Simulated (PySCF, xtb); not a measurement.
C₂H₃BO₃, SMILES O=C1COB1O. The values are those of a single conformer.

Harmonic wavenumbers (cm⁻¹) from GFN2-xTB run with xtb 6.7.1 at its own minimum, in rising order: 139, 244, 254, 495, 534, 565, 627, 703, 876, 887, 947, 1028, 1091, 1128, 1209, 1399, 1427, 1840, 2956, 2964, 3624.

Problem. What does PBE-D3(BJ)/def2-SVP (PySCF) give at its own minimum? (An estimate is asked for; the answer gives what the named calculation found.)

Solution. 152, 246, 277, 487, 488, 597, 631, 678, 896, 906, 941, 978, 1117, 1153, 1259, 1396, 1514, 1839, 2971, 3042, 3768. Paired by order, the mean absolute difference is 32 cm⁻¹ and the zero-point energies are 35.7 and 36.2 kcal/mol.
